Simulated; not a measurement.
The lowest singlet and triplet of C2H2 (SMILES [C]=C); geometries from B3LYP-D3(BJ)/def2-TZVP, each state relaxed from the structure named, with no frequency check.
Singlet at the triplet's geometry (charge 0, multiplicity 1):
```xyz
4

C      0.829    -0.009     0.000
C     -0.480     0.005     0.000
H     -1.036     0.945    -0.001
H     -1.057    -0.921     0.000
```

A positive gap puts the triplet lower; no zero-point energy. R- takes a restricted singlet. U- takes an unrestricted singlet (broken symmetry where lower, unprojected). The triplet is unrestricted in single-reference levels. Active spaces average the two states.

Correlated levels freeze the cores.

Codes used: unnamed code (Gaussian basis) for Hartree–Fock, density functionals and correlated methods.

**Question.** One of these levels gives -36.34 kcal/mol for the gap E(singlet) − E(triplet), vertical, at the triplet's geometry. Which one is it?
A. U-HF/cc-pVDZ (spin-contaminated)
B. U-wB97M-V/def2-TZVPP
C. R-PBE0/def2-TZVPP
D. SA-CASSCF(4,4)/cc-pVTZ

**Answer.** D, SA-CASSCF(4,4)/cc-pVTZ. The others give -20.71 (U-HF/cc-pVDZ (spin-contaminated)), -41.26 (R-PBE0/def2-TZVPP), -52.01 (U-wB97M-V/def2-TZVPP)

The program is a first-principles code.
